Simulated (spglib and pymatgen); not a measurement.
## Ba2NdRuO6: a form to analyse

Ba₂NdRuO₆: cubic, a = 8.6021 Å, b = 8.6021 Å, c = 8.6021 Å, α = 90.00°, β = 90.00°, γ = 90.00°.

**Question.** Give the spacings of the planes (310) and (2 1 -1) and the angle between them.

**Answer.** d(310) = 2.720 Å, d(2 1 -1) = 3.512 Å, angle between normals 25.4°; both lie in the zone [-1 3 1].

**Question.** Compute d for (-2 3 2) and (-1 0 3) and their interplanar angle.

**Answer.** d(-2 3 2) = 2.086 Å, d(-1 0 3) = 2.720 Å, angle between normals 52.2°; both lie in the zone [943].

**Question.** Compute d for (-1 3 2) and (3 -1 0) and their interplanar angle.

**Answer.** d(-1 3 2) = 2.299 Å, d(3 -1 0) = 2.720 Å, angle between normals 120.5°; both lie in the zone [1 3 -4].

Coordinates from mp-545735 of the Materials Project (computed, not measured). Worked out with spglib and pymatgen to 0.01 Å.
